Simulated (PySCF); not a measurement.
Gas-phase reaction: C4H8 (cyclic) + 2 O + 4 H = 2 CH3OCH3

Computed with PySCF (xtb for GFN2) and rigid-rotor harmonic-oscillator thermochemistry at 1 bar. Table values come from the NASA 1993 polynomials. † marks an energy on the PBE0/def2-TZVP geometry and frequencies; other levels use their own. 6-31G* has spherical d functions here. Open shells (unrestricted): O (multiplicity 3, electronic degeneracy 9), H (multiplicity 2); the rest are closed-shell singlets. GFN2 has no spin-polarisation term. Spin-orbit splitting is ignored; it lowers the true energy and changes the entropy of O. B3LYP is the form with VWN-RPA correlation. The harmonic model lacks anharmonicity and excited electronic states, which grow with temperature; levels with a mode under 35 cm⁻¹ are left out. Internal rotation in CH3OCH3 is treated as a harmonic vibration of one conformer, which makes the entropy rough. The table's entry may be an old estimate for C4H8 (cyclic) (not checked at source).

ΔH° and ΔS° at 298 K: table -1767 kJ, -511 J/K; B3LYP/6-31G* -1770 kJ, -519 J/K; GFN2-xTB -2647 kJ, -522 J/K; HF/6-31G* -1120 kJ, -518 J/K; M06-2X/def2-TZVP† -1771 kJ, -517 J/K.

### Question
With the heat capacities included, give log10 K at 600, 800, 1000, 1600, 2000 K for each.

### Answer
```
T (K)  table  B3LYP/6-31G*  GFN2-xTB  HF/6-31G*  M06-2X/def2-TZVP†
-----  -----  ------------  --------  ---------  -----------------
600    126.5         126.3     202.5       69.7              126.5
800     87.5          87.2     144.4       44.8               87.4
1000    64.0          63.7     109.5       29.7               63.9
1600    28.5          28.1      56.9        6.8               28.3
2000    16.5          16.2      39.3       -0.9               16.4
```
Ten kJ in ΔG° is worth 0.87 decades in K at 600 K and 0.26 at 2000 K. Holding ΔH° and ΔS° at their 298 K values would give 19.5 (table), 19.1 (B3LYP/6-31G*), 41.9 (GFN2-xTB) at 2000 K.
